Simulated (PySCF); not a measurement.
Gas-phase reaction: C2F6 + 2 F = 2 CF4

Method: PySCF energies (xtb for GFN2) plus ideal-gas RRHO corrections (1 bar). † marks an energy on the PBE0/def2-TZVP geometry and frequencies; other levels use their own. MP2 and CCSD(T) freeze the core. Open shells (unrestricted): F (multiplicity 2, electronic degeneracy 6); the rest are closed-shell singlets. GFN2 has no spin-polarisation term. Spin-orbit splitting is ignored; it lowers the true energy and changes the entropy of F. MP2 isn't extrapolated to the basis-set limit; its ΔH°(298 K) is -705.4 kJ in def2-SVP and -716.4 kJ in def2-TZVPP. CCSD(T) isn't extrapolated to the basis-set limit. The harmonic model lacks anharmonicity and excited electronic states, which grow with temperature; levels with a mode under 35 cm⁻¹ are left out. Internal rotation in C2F6 is treated as a harmonic vibration of one conformer, which makes the entropy rough.

| level | ΔE electronic, kJ | ΔH°(298 K), kJ | ΔS°(298 K), J/K | ΔG°(1200 K), kJ |
|---|---|---|---|---|
| CCSD(T)/def2-SVP† | -664 | -658 | -130 | -489 |
| GFN2-xTB | -669 | -665 | -137 | -489 |
| MP2/def2-TZVPP† | -722 | -716 | -130 | -547 |
| PBE0/def2-SVP† | -711 | -705 | -130 | -536 |
| PBE0/def2-TZVP | -684 | -679 | -130 | -510 |
| r2SCAN/def2-TZVP† | -692 | -687 | -130 | -518 |
ΔH° is lowest at MP2/def2-TZVPP† and highest at CCSD(T)/def2-SVP†. No reference value is set beside these.
